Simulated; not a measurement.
DFT, PBE, plane waves, the program's default PAW files: Zr3Si2, atoms displaced (from the phase in space group 127, mp-1207024) (Si4Zr6), 10 atoms. Basis and mesh were picked for this test and aren't claimed converged.

- cell: 7.10, 7.10, 3.71 Å; 90, 90, 90°
- distance to the nearest atom: 2.41 to 2.77 Å
- task: single point
- k mesh: 4×4×6
- hamiltonian.xc: pbe
- kind of files: paw
- scf.occupations.method: fermi_dirac
- scf.occupations.width: 0.05 eV
- output.forces: true
- binding of workers (--pin): off
- k-point pools (--kpoint-pools): 1
- memory maximum (--max-ram): 8GiB
- accuracy: medium (default)
- basis.precision: auto (default)
- basis.xc_grid: 2 (default)
- scf.eigensolver.kind: auto (default)
- scf.mixing.algorithm: auto (default)
- scf.mixing.preconditioner: auto (default)
- scf.convergence.dr2_threshold: 1.87356e-07 (default)
- scf.lower_state_search: light (default)
- k-points after symmetry: 52
- bands at the start: 54
- electrons: 88
- plane waves at Γ: 3673
- cutoff (eV): 420
- FFT grid: 48×48×25
- symmetry operations: 1

One run each. The counts of a restarted run leave out the earlier run.

All on 4 threads. Base settings, kept where nothing else is said: earlier_run = none (default) (scf.initial_density.chi_scale, scf.initial_density.normalization, checkpoint.read, checkpoint.density_extrapolation, kpoints.initial_grid not set). The settings tried:
- kpoints.initial_grid = auto
- the base settings
- scf.initial_density.chi_scale = 0.1
- checkpoint.read = first.ck, earlier_run = first_atom_moved_ang=0.1 orbitals_saved=false, checkpoint.density_extrapolation = none
- scf.initial_density.chi_scale = 0, scf.initial_density.normalization = cell
- checkpoint.read = first.ck, earlier_run = first_atom_moved_ang=0.3 orbitals_saved=false
- checkpoint.read = first.ck, earlier_run = first_atom_moved_ang=0 orbitals_saved=true scf.convergence.dr2_threshold=0.001
- checkpoint.read = first.ck, earlier_run = first_atom_moved_ang=0.03 orbitals_saved=false
- checkpoint.read = first.ck, earlier_run = first_atom_moved_ang=0 orbitals_saved=false kpoints.mp_grid.grid=2×2×3
- checkpoint.read = first.ck, earlier_run = first_atom_moved_ang=0.03 orbitals_saved=true, checkpoint.density_extrapolation = none
- checkpoint.read = first.ck, earlier_run = first_atom_moved_ang=0.1 orbitals_saved=false
- checkpoint.read = first.ck, earlier_run = first_atom_moved_ang=0.1 orbitals_saved=false, checkpoint.density_extrapolation = follow_atoms
- checkpoint.read = first.ck, earlier_run = first_atom_moved_ang=0 orbitals_saved=false hamiltonian.xc=lda
- checkpoint.read = first.ck, earlier_run = first_atom_moved_ang=0 orbitals_saved=false scf.convergence.dr2_threshold=0.001

Name the extremes by SCF iterations (all cycles of the run, searches included): fewest, most, and any that don't converge.

Fewest SCF iterations (all cycles of the run, searches included), with those close behind: checkpoint.read = first.ck, earlier_run = first_atom_moved_ang=0 orbitals_saved=true scf.convergence.dr2_threshold=0.001 (2); checkpoint.read = first.ck, earlier_run = first_atom_moved_ang=0 orbitals_saved=false scf.convergence.dr2_threshold=0.001 (3). Most among those that reach the base run's result: kpoints.initial_grid = auto (14). All converged.

```json
[
 {"setting": "checkpoint.read = first.ck, earlier_run = first_atom_moved_ang=0 orbitals_saved=true scf.convergence.dr2_threshold=0.001", "SCF iterations (all cycles of the run, searches included)": "2", "applications of H to a band": "19086", "end": "converged"},
 {"setting": "checkpoint.read = first.ck, earlier_run = first_atom_moved_ang=0 orbitals_saved=false scf.convergence.dr2_threshold=0.001", "SCF iterations (all cycles of the run, searches included)": "3", "applications of H to a band": "38011", "end": "converged"},
 {"setting": "the base settings", "SCF iterations (all cycles of the run, searches included)": "6", "applications of H to a band": "38945", "end": "converged"},
 {"setting": "checkpoint.read = first.ck, earlier_run = first_atom_moved_ang=0.03 orbitals_saved=false", "SCF iterations (all cycles of the run, searches included)": "6", "applications of H to a band": "40513", "end": "converged"},
 {"setting": "checkpoint.read = first.ck, earlier_run = first_atom_moved_ang=0 orbitals_saved=false hamiltonian.xc=lda", "SCF iterations (all cycles of the run, searches included)": "6", "applications of H to a band": "41879", "end": "converged"},
 {"setting": "checkpoint.read = first.ck, earlier_run = first_atom_moved_ang=0.1 orbitals_saved=false", "SCF iterations (all cycles of the run, searches included)": "7", "applications of H to a band": "42889", "end": "converged"},
 {"setting": "checkpoint.read = first.ck, earlier_run = first_atom_moved_ang=0.3 orbitals_saved=false", "SCF iterations (all cycles of the run, searches included)": "7", "applications of H to a band": "43530", "end": "converged"},
 {"setting": "checkpoint.read = first.ck, earlier_run = first_atom_moved_ang=0.1 orbitals_saved=false, checkpoint.density_extrapolation = follow_atoms", "SCF iterations (all cycles of the run, searches included)": "7", "applications of H to a band": "42889", "end": "converged"},
 {"setting": "checkpoint.read = first.ck, earlier_run = first_atom_moved_ang=0 orbitals_saved=false kpoints.mp_grid.grid=2×2×3", "SCF iterations (all cycles of the run, searches included)": "7", "applications of H to a band": "43379", "end": "converged"},
 {"setting": "scf.initial_density.chi_scale = 0.1", "SCF iterations (all cycles of the run, searches included)": "8", "applications of H to a band": "45681", "end": "converged"},
 {"setting": "scf.initial_density.chi_scale = 0, scf.initial_density.normalization = cell", "SCF iterations (all cycles of the run, searches included)": "8", "applications of H to a band": "46312", "end": "converged"},
 {"setting": "checkpoint.read = first.ck, earlier_run = first_atom_moved_ang=0.03 orbitals_saved=true, checkpoint.density_extrapolation = none", "SCF iterations (all cycles of the run, searches included)": "8", "applications of H to a band": "41950", "end": "converged"},
 {"setting": "checkpoint.read = first.ck, earlier_run = first_atom_moved_ang=0.1 orbitals_saved=false, checkpoint.density_extrapolation = none", "SCF iterations (all cycles of the run, searches included)": "9", "applications of H to a band": "48391", "end": "converged"},
 {"setting": "kpoints.initial_grid = auto", "SCF iterations (all cycles of the run, searches included)": "14", "applications of H to a band": "53110", "end": "converged"}
]
```

Keys are those of the program.
